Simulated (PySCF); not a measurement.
Gas-phase reaction: 3 H2SiNH + 5 H3SiNH2 ⇌ 2 Si2H5 + 4 SiH2(NH2)2

Computed with PySCF (xtb for GFN2) and rigid-rotor harmonic-oscillator thermochemistry at 1 bar. † marks an energy on the PBE0/def2-TZVP geometry and frequencies; other levels use their own. MP2 and CCSD(T) freeze the core. Open shells (unrestricted): Si2H5 (multiplicity 2); the rest are closed-shell singlets. GFN2 has no spin-polarisation term. H2SiNH, H3SiNH2, Si2H5, SiH2(NH2)2: computed as isolated molecules; such fragments, hydroxides, amides, oligomers or adducts are transient or little studied in the gas. MP2 isn't extrapolated to the basis-set limit. CCSD(T) isn't extrapolated to the basis-set limit.

```tsv
level	ΔH°(298 K), kJ
CCSD(T)/def2-TZVPP†	-399
GFN2-xTB	[?]
MP2/def2-TZVPP†	-390
PBE/def2-TZVP†	-405
PBE0/def2-QZVP†	[?]
PBE0/def2-SVP†	[?]
ωB97M-V/def2-TZVP†	-405
```

Task: What belongs in the gaps?

Result: 
- GFN2-xTB, ΔH°(298 K), kJ: 171
- PBE0/def2-QZVP†, ΔH°(298 K), kJ: -465
- PBE0/def2-SVP†, ΔH°(298 K), kJ: -478
